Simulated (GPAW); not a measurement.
# Whose spectrum is this?

Method: GPAW, LDA, RPA, without spin-orbit coupling, line width 0.15 eV (Lorentzian); metals get a typed carrier damping. The response is along the first axis of the cell.

E (eV), Im ε and a bar:
```
     0.00       0.00 
     0.25       0.00 
     0.50       0.00 
     0.75       0.01 
     1.00       0.01 
     1.25       0.01 
     1.50       0.01 
     1.75       0.01 
     2.00       0.01 
     2.25       0.02 
     2.50       0.02 
     2.75       0.02 
     3.00       0.02 
     3.25       0.03 
     3.50       0.03 
     3.75       0.03 
     4.00       0.04 
     4.25       0.04 
     4.50       0.04 
     4.75       0.05 
     5.00       0.05 
     5.25       0.06 
     5.50       0.07 
     5.75       0.07 
     6.00       0.08 
     6.25       0.09 
     6.50       0.10 
     6.75       0.12 
     7.00       0.14 
     7.25       0.16 
     7.50       0.19 
     7.75       0.23 
     8.00       0.30 #
     8.25       0.41 #
     8.50       0.68 #
     8.75       1.46 ###
     9.00       2.41 #####
     9.25       3.20 #######
     9.50       5.37 ###########
     9.75       5.83 ############
    10.00       7.21 ###############
    10.25       7.55 ################
    10.50       7.94 #################
    10.75       8.36 ##################
    11.00       9.55 ####################
    11.25      11.22 ########################
    11.50      11.85 #########################
    11.75      14.26 ##############################
    12.00      13.84 #############################
    12.25      13.47 ############################
    12.50      10.33 ######################
    12.75       9.60 ####################
    13.00       8.12 #################
    13.25       7.05 ###############
    13.50       5.67 ############
    13.75       5.01 ###########
```

Q: All candidates were run at this level. Which one is shown?
A. BN (F-43m)
B. BP (F-43m)
C. BAs (F-43m)
D. GaN (P6_3mc)

A: A. BN (F-43m): ε∞ = 4.58 along the first axis, strongest peak along the first axis at 11.83 eV. The others: BP (F-43m), ε∞ = 9.08 along the first axis, strongest peak along the first axis at 5.69 eV; BAs (F-43m), ε∞ = 9.70 along the first axis, strongest peak along the first axis at 5.50 eV; GaN (P6_3mc), ε∞ = 5.66 along the first axis, strongest peak along the first axis at 6.36 eV.

Wall times in the study that this comes from, which may hold more runs than are used here (GPAW, LDA, cutoff 500 eV), on shared hosts:

| run | formula | atoms | k-mesh | local-field cutoff | hardware | runs | wall time |
| --- | --- | --- | --- | --- | --- | --- | --- |
| SCF | BN | 2 | 11×11×11 | – | 1 thread of Arm Neoverse V1 | 6 | 4.7 to 8.7 s each |
| states at fixed density | BN | 2 | 16×16×16 | – | 1 thread of Arm Neoverse V1 | 6 | 14 to 33 s each |
| dielectric function | BN | 2 | 16×16×16 | 50 eV | 1 thread of Arm Neoverse V1 | 1 | 3.5 s |
| SCF | BP | 2 | 8×8×8 | – | 1 thread of Arm Neoverse V1 | 6 | 4.6 to 8.1 s each |
| states at fixed density | BP | 2 | 13×13×13 | – | 1 thread of Arm Neoverse V1 | 6 | 23 to 51 s each |
| dielectric function | BP | 2 | 13×13×13 | 50 eV | 1 thread of Arm Neoverse V1 | 1 | 4.3 s |
| SCF | BAs | 2 | 8×8×8 | – | 1 thread of Arm Neoverse V1 | 6 | 4.6 to 7.8 s each |
| states at fixed density | BAs | 2 | 12×12×12 | – | 1 thread of Arm Neoverse V1 | 6 | 23 to 51 s each |
| dielectric function | BAs | 2 | 12×12×12 | 50 eV | 1 thread of Arm Neoverse V1 | 1 | 4.3 s |
| SCF | GaN | 4 | 9×9×5 | – | 1 thread of Arm Neoverse N1 | 5 | 25 to 28 s each |
| states at fixed density | GaN | 4 | 12×12×6 | – | 1 thread of Arm Neoverse N1 | 5 | 2.1 to 2.4 min each |
| dielectric function | GaN | 4 | 12×12×6 | 50 eV | 1 thread of Arm Neoverse N1 | 1 | 19 s |

Each time is that of one step. Some steps read the files of earlier runs, which need not all be listed here.

[Logs are printed without paths, hosts, clocks, repeated set-up lines and the standing remarks that a program may print on its own settings, such as how far it seeks lower states.]
